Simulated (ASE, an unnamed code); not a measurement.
# Localised basis functions on Ge(100) slab, H on the bottom face, dimerised (48 atoms)

Wanted: errors and times of a linear-scaling basis for Ge(100) slab, H on the bottom face, dimerised (48 atoms). A setting counts as converged where the r.m.s. difference of forces stays under 1 % of the r.m.s. force.

Calculated with the unnamed code; Kohn-Sham DFT, PBE, PAW (set soft_2), plane waves.

### 1. The starting structure

The cell holds 48 atoms: 32 Ge and 16 H. Cell: a = 16.003 Å, b = 8.002 Å, c = 15.127 Å, α = 90.0°, β = 90.0°, γ = 90.0°. It derives from Ge (diamond-structure). Diamond-structure Ge (a = 5.658 Å), (100) slab of 4 atomic planes, 4 x 2 surface cells, H on the broken bonds of the bottom face, 10 Å of vacuum; top atoms paired into dimers, p(2x2) buckling; displaced by a Gaussian of 0.02 Å. Regions: slab, 32 atoms (32 Ge); hydrogen, 16 atoms (16 H). Vacuum lies along c.

Limits known from the start: Beside vacuum, support functions can miss their usual error bounds without a warning. The main run has no spin polarisation, so any moments at edges, vacancies or dangling bonds can't form in it. Sampling is at Γ alone, for a cell whose shortest periodic width is 8 Å.

### 2. Plane-wave single point

This run is the reference for what follows, at a cutoff of 420 eV.

File input.yaml:

```yaml
crystal:
  lattice:
    - [16.00324, 0.0, 0.0]
    - [0.0, 8.00162, 0.0]
    - [0.0, 0.0, 15.12685]
  atoms:
    - { symbol: Ge, position: [0.12606, 0.25051, 0.38776] }
    - { symbol: Ge, position: [5.0e-05, 0.25016, 0.47999] }
    - { symbol: Ge, position: [0.00045, 0.49968, 0.57517] }
    - { symbol: Ge, position: [0.126, 0.0981, 0.66841] }
    - { symbol: Ge, position: [0.12439, 0.7517, 0.39165] }
    - { symbol: Ge, position: [0.00186, 0.75539, 0.4801] }
    - { symbol: Ge, position: [0.00272, 0.99774, 0.57642] }
    - { symbol: Ge, position: [0.12521, 0.4035, 0.62402] }
    - { symbol: Ge, position: [0.37433, 0.25049, 0.3896] }
    - { symbol: Ge, position: [0.25126, 0.25447, 0.48102] }
    - { symbol: Ge, position: [0.25133, 0.50041, 0.57838] }
    - { symbol: Ge, position: [0.37825, 0.09518, 0.62312] }
    - { symbol: Ge, position: [0.37787, 0.75327, 0.38673] }
    - { symbol: Ge, position: [0.25039, 0.74606, 0.48324] }
    - { symbol: Ge, position: [0.25153, 0.99591, 0.57767] }
    - { symbol: Ge, position: [0.37815, 0.40267, 0.66974] }
    - { symbol: Ge, position: [0.62582, 0.24946, 0.39082] }
    - { symbol: Ge, position: [0.50197, 0.25122, 0.48229] }
    - { symbol: Ge, position: [0.50336, 0.50067, 0.57653] }
    - { symbol: Ge, position: [0.62761, 0.09897, 0.66839] }
    - { symbol: Ge, position: [0.6281, 0.75117, 0.38804] }
    - { symbol: Ge, position: [0.5016, 0.7495, 0.48074] }
    - { symbol: Ge, position: [0.50142, 0.99472, 0.57594] }
    - { symbol: Ge, position: [0.62482, 0.40029, 0.62375] }
    - { symbol: Ge, position: [0.87628, 0.24782, 0.38718] }
    - { symbol: Ge, position: [0.75126, 0.25063, 0.48276] }
    - { symbol: Ge, position: [0.75227, 0.49564, 0.57644] }
    - { symbol: Ge, position: [0.87538, 0.09586, 0.62333] }
    - { symbol: Ge, position: [0.87482, 0.74712, 0.38961] }
    - { symbol: Ge, position: [0.75086, 0.75378, 0.48273] }
    - { symbol: Ge, position: [0.7518, 0.99806, 0.57509] }
    - { symbol: Ge, position: [0.8786, 0.40393, 0.6691] }
    - { symbol: H, position: [0.12699, 0.09482, 0.3305] }
    - { symbol: H, position: [0.12849, 0.40759, 0.32989] }
    - { symbol: H, position: [0.12735, 0.90424, 0.32933] }
    - { symbol: H, position: [0.12681, 0.59187, 0.32867] }
    - { symbol: H, position: [0.37547, 0.08979, 0.32971] }
    - { symbol: H, position: [0.37658, 0.40617, 0.33055] }
    - { symbol: H, position: [0.37629, 0.59826, 0.33] }
    - { symbol: H, position: [0.37576, 0.90118, 0.33328] }
    - { symbol: H, position: [0.62783, 0.40416, 0.33124] }
    - { symbol: H, position: [0.62623, 0.09743, 0.33091] }
    - { symbol: H, position: [0.62722, 0.58825, 0.33113] }
    - { symbol: H, position: [0.62737, 0.90414, 0.32932] }
    - { symbol: H, position: [0.87563, 0.09536, 0.33216] }
    - { symbol: H, position: [0.87586, 0.40322, 0.33057] }
    - { symbol: H, position: [0.87671, 0.90789, 0.33009] }
    - { symbol: H, position: [0.87604, 0.59584, 0.3313] }
kpoints:
  mp_grid: { grid: [1, 1, 1] }
hamiltonian:
  xc: pbe
scf:
  occupations: { method: gaussian, width: 0.05 }
output:
  forces: true
  populations: true
  dos:
    method: { smearing: { sigma: 0.15 } }
    de: 0.1
    projected:
      site_lists:
        Ge: [Ge]
        H: [H]
        slab: [0, 1, 2, 3, 4, 5, 6, 7, 8, 9, 10, 11, 12, 13, 14, 15, 16, 17, 18, 19, 20, 21, 22, 23, 24, 25, 26, 27, 28, 29, 30, 31]
        hydrogen: [32, 33, 34, 35, 36, 37, 38, 39, 40, 41, 42, 43, 44, 45, 46, 47]
  eigenvalues: true
  write_density: true
  write_potential: true
  volumetric_format: npy
```

Command:

```sh
$ dft run input.yaml --threads 8 --pin off --max-ram 15872MiB --backend cpu --events-out ev --progress --plain --runs-dir out
```

Numbers of over 12 decimals in the logs are rounded to 6 here.

The log of the run:

```text
Engine: dft, x86_64-unknown-linux-gnu
Pseudopotentials: kind: paw
Pseudopotential: Ge, paw, valence charge 14, recommended cutoff 420 eV (normal), Ge.paw
Pseudopotential: H, paw, valence charge 1, recommended cutoff 420 eV (normal), H.paw
Functional definition: PBE
  parameter kappa = 0.804
  parameter beta = 0.066725
  exchange = pbe_x(kappa = kappa, mu = beta*pi^2/3)
  correlation = pbe_c(beta = beta)
Crystal: 48 atoms, lattice volume = 1937.021 Å³
Basis set: ecut = 420 eV, 37849 PW (Γ), exchange–correlation on 216×108×216 points (8 copies of the dense FFT grid, shifted against one another)
Bands: 280, of which v1, the nominal top of the filled ones, is band 232 counted from 1 (231 counted from 0)
Symmetry: 1 space group operations
Space group: P1 (ITA 1), of the structure as read, at distance tolerance 1.2e-4 Å
k-points: 1
Non-local potential: Ge, projectors of the file, l = 0: 2, l = 1: 2, l = 2: 3, l = 3: 1
Non-local potential: H, projectors of the file, l = 0: 2, l = 1: 1
PAW form: soft (Blöchl's): semilocal exchange-correlation on the pseudo side does not see the compensation charge
PAW one-centre angular grid: Ge, 590 points (default); XC on 64 Gauss nodes
PAW one-centre angular grid: H, 110 points (default); XC on 64 Gauss nodes
Initial density: superposition of atomic densities (neutral atoms: chi_scale 0, normalization atom), corrected by the library's trained network
Initial wavefunctions: pseudopotential atomic-orbital guess
Functional: x = pbe(κ = 0.804, μ = 0.219515), c = pbe(β = 0.066725)
SCF iter   1: F=—  HF=-137673.320131 eV  |F-HF|=—  |Δ(HF+E_count)|=         —  Δρ=4.20e-3  dr2=8.19e-1  ethr=1.77e-3  ⟨swp⟩=6.0  Hψ=1026  notcnv=0  defer=15
preconditioner: auto → LDOS  [insulator: Δε(μ)=0.076 eV  Ē_g=21.563 eV  σ=0.050 eV  W_gap=0.72  n_scr=316 (ndim 8)  ℏωp=18.2 eV  f_vac=0.548  D(μ)=28.20/eV (n_scr^D=126)  ε∞_Penn≈1.7  β→1.0]
SCF iter   2: F=—  HF=-137673.210028 eV  |F-HF|=—  |Δ(HF+E_count)|=   1.10e-1  Δρ=2.70e-3  dr2=2.50e-1  ethr=1.76e-4  ⟨swp⟩=3.0  Hψ=563  notcnv=0  defer=43
SCF iter   3: F=—  HF=-137673.179863 eV  |F-HF|=—  |Δ(HF+E_count)|=   3.02e-2  Δρ=1.21e-3  dr2=1.01e-1  ethr=5.38e-5  ⟨swp⟩=2.0  Hψ=474  notcnv=0  defer=43
SCF iter   4: F=—  HF=-137673.171833 eV  |F-HF|=—  |Δ(HF+E_count)|=   8.03e-3  Δρ=7.01e-4  dr2=3.83e-2  ethr=2.18e-5  ⟨swp⟩=2.0  Hψ=276  notcnv=0  defer=43
SCF iter   5: F=—  HF=-137673.168195 eV  |F-HF|=—  |Δ(HF+E_count)|=   3.64e-3  Δρ=4.07e-4  dr2=1.11e-2  ethr=8.26e-6  ⟨swp⟩=2.0  Hψ=289  notcnv=0  defer=43
SCF iter   6: F=—  HF=-137673.166919 eV  |F-HF|=—  |Δ(HF+E_count)|=   1.28e-3  Δρ=1.90e-4  dr2=2.85e-3  ethr=2.40e-6  ⟨swp⟩=2.0  Hψ=324  notcnv=0  defer=43
SCF iter   7: F=—  HF=-137673.166685 eV  |F-HF|=—  |Δ(HF+E_count)|=   2.34e-4  Δρ=1.13e-4  dr2=1.17e-3  ethr=6.14e-7  ⟨swp⟩=2.0  Hψ=321  notcnv=0  defer=43
SCF iter   8: F=—  HF=-137673.166560 eV  |F-HF|=—  |Δ(HF+E_count)|=   1.25e-4  Δρ=6.53e-5  dr2=4.20e-4  ethr=2.53e-7  ⟨swp⟩=2.0  Hψ=270  notcnv=0  defer=43
SCF iter   9: F=—  HF=-137673.166565 eV  |F-HF|=—  |Δ(HF+E_count)|=   5.51e-6  Δρ=4.85e-5  dr2=2.05e-4  ethr=9.05e-8  ⟨swp⟩=2.0  Hψ=468  notcnv=0  defer=43
SCF iter  10: F=—  HF=-137673.166559 eV  |F-HF|=—  |Δ(HF+E_count)|=   6.21e-6  Δρ=2.83e-5  dr2=7.35e-5  ethr=4.42e-8  ⟨swp⟩=2.0  Hψ=468  notcnv=0  defer=43
SCF iter  11: F=—  HF=-137673.167245 eV  |F-HF|=—  |Δ(HF+E_count)|=   6.86e-4  Δρ=1.56e-5  dr2=1.91e-5  ethr=1.58e-8  ⟨swp⟩=2.0  Hψ=508  notcnv=0  defer=43
SCF iter  12: F=—  HF=-137673.167244 eV  |F-HF|=—  |Δ(HF+E_count)|=   1.03e-6  Δρ=9.75e-6  dr2=8.34e-6  ethr=4.12e-9  ⟨swp⟩=2.0  Hψ=468  notcnv=0  defer=43
SCF iter  13: F=—  HF=-137673.167243 eV  |F-HF|=—  |Δ(HF+E_count)|=   1.10e-6  Δρ=5.61e-6  dr2=2.35e-6  ethr=1.80e-9  ⟨swp⟩=2.0  Hψ=467  notcnv=0  defer=43
SCF iter  14: F=—  HF=-137673.167243 eV  |F-HF|=—  |Δ(HF+E_count)|=   1.59e-8  Δρ=3.23e-6  dr2=6.09e-7  ethr=5.06e-10  ⟨swp⟩=2.0  Hψ=296  notcnv=0  defer=43
SCF iter  15: F=—  HF=-137673.167243 eV  |F-HF|=—  |Δ(HF+E_count)|=   5.77e-8  Δρ=2.10e-6  dr2=2.01e-7  ethr=1.31e-10  ⟨swp⟩=2.0  Hψ=431  notcnv=0  defer=43
SCF iter  16: F=-137673.167243 eV  HF=-137673.167243 eV  |F-HF|=6.35e-8  |Δ(HF+E_count)|=   1.65e-8  Δρ=1.26e-6  dr2=9.70e-8  ethr=2.16e-11  ⟨swp⟩=16.0  Hψ=2123  notcnv=0
SCF 1 converged in 16 iterations: F = -137673.167243 eV  dr2 = 9.70e-8
  greatest PAW one-centre occupation: 0.998 electrons in one spin orbital (limit 2), on the Ge atom at site 23 (counted from 0), in its partial waves of l = 2
WARN: The output density's exchange-correlation potential varies sharply where the density is thin. Do not read a vacuum level from v_tot or v_xc, or from such a field of the output density. On a cell that repeats whose density bears no net charge and no dipole along the vacuum's axis use v_es (v_loc + v_h of the components); [...]
SCF converged after 16 iterations
Free energy (F): -137673.167243 eV
Harris-Foulkes:  -137673.167243 eV  (|F-HF|=6.35e-8)
Internal energy: -137673.105186 eV  (E = F + TS)
E sigma→0 (E₀):  -137673.136214 eV
Entropy (-TS):   -0.062057 eV (-1.293 meV/atom)
Fermi energy:    0.279914 eV
--- Per-component energies (eV) ---
  E_band       = -8291.578844
  E_kinetic    = 3796.426371
  E_local      = -238280.224753  (includes V_loc(G=0)·N_el)
  E_nonlocal   = 13423.946432
  E_hartree    = 112520.578279
  E_xc         = -2559.634704
  E_vxc        = -2248.543063  (∫ρ·V_xc dr)
  E_paw        = -64644.189960  (= ΣΔE_a)
  E_vpaw       = -10024.316475  (= ΣTr[D̂ρ^β])
  E_aug_tail   = -0.010033  (compensation charges beyond the density's cutoff)
  E_ewald      = 38070.003182
  E_smearing   = -0.062057  (= −TS)
  E_closure    = -0.000000  (closes the sum)
  Σ components = -137673.167243   (vs F -137673.167243, Δ=0.00e0)
--- Forces (eV/Å), atoms counted from 1 ---
  atom   1  Ge     0.04885135    -0.19488884     0.26356508
  atom   2  Ge     0.18751653    -0.13153303    -0.54121158
  atom   3  Ge    -1.50053430     0.87470404    -0.37254071
  atom   4  Ge     0.11315381    -0.61831241     0.42848381
  atom   5  Ge     0.57493509    -0.61287864    -0.81668499
  atom   6  Ge    -0.55762566    -0.58451185     0.47774203
  atom   7  Ge     1.18742625    -0.07016135     0.00173216
  atom   8  Ge     0.10213209    -0.96923102     0.35970477
  atom   9  Ge     0.44518501    -0.05050135    -0.31303689
  atom  10  Ge    -0.29511117    -0.44916899    -0.34060208
  atom  11  Ge     1.60240142     0.46948142    -0.02947569
  atom  12  Ge    -0.51603235     1.01034293     0.39331318
  atom  13  Ge    -0.40151989    -1.42201390     1.74738483
  atom  14  Ge     0.31368567     0.20460174    -0.14851353
[...]
atom  47  H     -0.04846512    -0.91570293     0.21106611
  atom  48  H     -0.01390789    -0.16050083    -0.36765778
  max |Σ_I F_I| component: 3.13e-5 eV/Å
--- Band table (eV) ---
  k-point 0: bands = ["-24.3784", "-24.3661", "-24.3579", "-24.3386", [... 264 levels ...], "4.8276", "4.8971", "4.9241", "4.9379", "4.9488", "4.9674", "4.9797", "5.2261", "5.2431", "5.3320", "5.3376", "5.3567"]
--- Löwdin populations: 48 sites ---
  site symbol       q [e]
     0     Ge     13.8329
     1     Ge     13.9668
     2     Ge     14.0068
[...]
47      H      1.0381
  spilling = 0.002847 (of n_electrons = 464.000000)
```

It took 8.9 s on 8 threads of Intel Xeon Platinum 8488C (Sapphire Rapids), shared host; peak memory 2 GiB; 60 s of CPU time.

The program notes that the exchange-correlation potential is rough where the density is thin.

The run gave:

* free energy: -137673.1672 eV
* free energy per atom: -2868.1910 eV/atom
* SCF cycles: 16
* r.m.s. force component: 0.6252 eV/Å
* longest force: 2.397 eV/Å
* Fermi energy: 0.2799 eV
* levels partly filled by over 2 per cent: 3
* spilling of the projection: 0.002847

Neighbours are counted within 2.88 Å (Ge-Ge), 1.89 Å (Ge-H).

Length of the force by element and coordination:

| element | coordination | atoms | mean length of the force (eV/Å) | spread | least | most |
| --- | --- | --- | --- | --- | --- | --- |
| Ge | all | 32 | 1.09 | 0.549 | 0.240 | 2.40 |
| Ge | 3 | 8 | 1.00 | 0.220 | 0.733 | 1.33 |
| Ge | 4 | 24 | 1.12 | 0.618 | 0.240 | 2.40 |
| H | all | 16 | 0.618 | 0.376 | 0.284 | 1.59 |

Löwdin charges by element and coordination (they lack the spilled electrons, 0.028 e an atom on average):

| element | coordination | atoms | mean charge (e) | spread | least | most |
| --- | --- | --- | --- | --- | --- | --- |
| Ge | all | 32 | 0.0633 | 0.0904 | -0.0796 | 0.209 |
| Ge | 3 | 8 | 0.0466 | 0.117 | -0.0796 | 0.168 |
| Ge | 4 | 24 | 0.0688 | 0.0786 | -0.007 | 0.209 |
| H | all | 16 | -0.044 | 0.0048 | -0.0533 | -0.0381 |

By region:

| region | atoms | mean length of the force (eV/Å) |
| --- | --- | --- |
| slab | 32 | 1.09 |
| hydrogen | 16 | 0.618 |

States in the cell by windows of 1 eV, zero at the Fermi level; the larger projections on atomic orbitals stand beside the total:

| from (eV) | to (eV) | total | slab | Ge p | Ge s | H s | hydrogen |
| --- | --- | --- | --- | --- | --- | --- | --- |
| -18 | -13 | 0.0 | 0.0 | 0.0 | 0.0 | 0.0 | 0.0 |
| -13 | -12 | 1.6 | 1.5 | 0.2 | 1.4 | 0.1 | 0.1 |
| -12 | -11 | 4.4 | 4.2 | 0.9 | 3.3 | 0.1 | 0.1 |
| -11 | -10 | 11.7 | 10.5 | 2.5 | 8.0 | 1.1 | 1.1 |
| -10 | -9 | 10.7 | 9.3 | 2.3 | 6.9 | 1.4 | 1.4 |
| -9 | -8 | 11.6 | 10.7 | 3.3 | 7.4 | 0.8 | 0.8 |
| -8 | -7 | 6.6 | 5.9 | 2.1 | 3.7 | 0.7 | 0.7 |
| -7 | -6 | 7.2 | 5.9 | 3.0 | 2.9 | 1.1 | 1.1 |
| -6 | -5 | 14.3 | 10.0 | 6.1 | 3.9 | 4.1 | 4.1 |
| -5 | -4 | 5.8 | 4.9 | 3.1 | 1.8 | 0.9 | 0.9 |
| -4 | -3 | 8.7 | 8.2 | 7.6 | 0.5 | 0.4 | 0.4 |
| -3 | -2 | 25.8 | 22.4 | 21.4 | 1.0 | 3.2 | 3.2 |
| -2 | -1 | 19.5 | 17.1 | 16.5 | 0.6 | 2.3 | 2.3 |
| -1 | 0 | 16.5 | 15.8 | 14.4 | 1.3 | 0.5 | 0.5 |
| 0 | 1 | 7.2 | 6.8 | 5.6 | 1.2 | 0.2 | 0.2 |
| 1 | 2 | 11.3 | 10.5 | 6.5 | 3.9 | 0.3 | 0.3 |
| 2 | 3 | 14.6 | 12.5 | 9.6 | 2.9 | 0.9 | 0.9 |
| 3 | 4 | 22.0 | 16.4 | 13.6 | 2.7 | 1.9 | 1.9 |

Between -25 and -18 eV lie 320 more states.

The levels nearest the highest filled one (over half full), pooled over k-points and spins:

| level less the highest filled one (eV) | occupation |
| --- | --- |
| -0.770 | 2 |
| -0.523 | 2 |
| -0.400 | 2 |
| -0.347 | 2 |
| -0.0127 | 1.74 |
| 0 | 1.56 |
| 0.0409 | 0.7 |
| 0.719 | 0 |
| 0.956 | 0 |
| 1.01 | 0 |
| 1.19 | 0 |
| 1.72 | 0 |

Planar average of the electrostatic potential energy along the normal, with the Fermi level as zero, after a running mean with a triangular window 4 Å wide at its base:

| height (Å) | potential energy (eV) |
| --- | --- |
| 0.0 | 4.63 |
| 0.4 | 4.62 |
| 0.8 | 4.62 |
| 1.3 | 4.61 |
| 1.7 | 4.60 |
| 2.1 | 4.58 |
| 2.5 | 4.54 |
| 2.9 | 4.40 |
| 3.4 | 4.05 |
| 3.9 | 3.14 |
| 4.3 | 2.10 |
| 4.8 | 0.83 |
| 5.2 | -0.48 |
| 5.6 | -1.65 |
| 6.0 | -2.54 |
| 6.4 | -3.10 |
| 6.9 | -3.44 |
| 7.3 | -3.70 |
| 7.7 | -3.91 |
| 8.1 | -4.09 |
| 8.5 | -4.20 |
| 9.0 | -4.02 |
| 9.4 | -3.37 |
| 9.8 | -2.32 |
| 10.2 | -0.96 |
| 10.6 | 0.56 |
| 11.1 | 1.98 |
| 11.6 | 3.39 |
| 12.0 | 4.04 |
| 12.5 | 4.41 |
| 12.9 | 4.58 |
| 13.3 | 4.63 |
| 13.7 | 4.64 |
| 14.1 | 4.64 |
| 14.6 | 4.64 |
| 15.0 | 4.63 |

Valence density in the ca plane at fractional y = 0.090, with atoms of Ge and H within 0.2 Å of it. It is the smooth field of the valence electrons, not physical close to the nuclei.

Ten steps, logarithmic in the rise over the least value, from '0' (0 e/Å³) to '9' (21 e/Å³), each cell a mean:
```
0000000000000000000011222321100000000000000
0000000000000011000000112233210000000000000
0000000000000233210000012599621000000000000
0000000000000122110000012488521000000000000
0000000000000000000001112222110000000000000
0000000000000000000011223321100000000000000
0000000000000000000011222221110000000000000
0000000000000011000000011122332100000000000
0000000000001233210000000126995210000000000
0000000000000222110000000124774210000000000
0000000000000000000001111222211000000000000
0000000000000000000011223321100000000000000
0000000000000000000011222221100000000000000
0000000000000011000000112233210000000000000
0000000000001233210000012599621000000000000
0000000000000222110000012477521000000000000
0000000000000000000001112222110000000000000
0000000000000000000011223321100000000000000
0000000000000000000011122221110000000000000
0000000000000011000000011122332100000000000
0000000000001233210000000126995210000000000
0000000000000122110000000124784210000000000
0000000000000000000001111222211000000000000
0000000000000000000011223321100000000000000
```
Columns run along c (15.1 Å), rows up along a (16.0 Å). Atoms in or near the plane, at fractional coordinates: Ge at (0.67, 0.13), Ge at (0.62, 0.38), Ge at (0.67, 0.63), Ge at (0.62, 0.88), H at (0.33, 0.13), H at (0.33, 0.38), H at (0.33, 0.63), H at (0.33, 0.88).

Electrostatic potential energy in the ca plane at fractional y = 0.090, with atoms of Ge and H within 0.2 Å of it. With pseudopotentials it is smooth inside the atoms' cores, unlike the true potential.

Ten even steps from '0' (-27 eV) to '9' (5 eV), each cell a mean:
```
9999999999999999999888764357899999999999999
9999999999999999999999987533579999999999999
9999999999999525888999984000037999999999999
9999999999999757889999985100148999999999999
9999999999999999999999876556789999999999999
9999999999999999999888742247899999999999999
9999999999999999999988764467899999999999999
9999999999999999999999988875335899999999999
9999999999999525888999999840000489999999999
9999999999999757889999999851001689999999999
9999999999999999999999887777778999999999999
9999999999999999999888752257899999999999999
9999999999999999999988764457899999999999999
9999999999999999999999987433578999999999999
9999999999999525888999984000037999999999999
9999999999999757888999985100158999999999999
9999999999999999999999887666789999999999999
9999999999999999999888752247899999999999999
9999999999999999999988864467899999999999999
9999999999999999999999998875445899999999999
9999999999999525888999999840000489999999999
9999999999999757889999999851001589999999999
9999999999999999999999887777667999999999999
9999999999999999999888742247899999999999999
```
Columns run along c (15.1 Å; values clipped at the 3rd and 97th percentile), rows up along a (16.0 Å). Atoms in or near the plane, at fractional coordinates: Ge at (0.67, 0.13), Ge at (0.62, 0.38), Ge at (0.67, 0.63), Ge at (0.62, 0.88), H at (0.33, 0.13), H at (0.33, 0.38), H at (0.33, 0.63), H at (0.33, 0.88).

Mean Löwdin charges: Ge +0.06, H -0.04 e. Charges this small depend on the projection, at times even in sign. Within 0.4 eV of the Fermi level the largest share is Ge p (84 % of the projected weight). The potential slopes across the vacuum by 0.018 eV/Å: the slab bears a dipole, and with periodic images along the normal there is no flat vacuum level to read.

(Part 1 of 2 ends here.)

[Logs are printed without paths, hosts, clocks, repeated set-up lines and the standing remarks that a program may print on its own settings, such as how far it seeks lower states.]

[Hosts, paths, dates, database ids (printed as entryN), source tags and the programs' standing remarks are cut or masked in the printed files.]
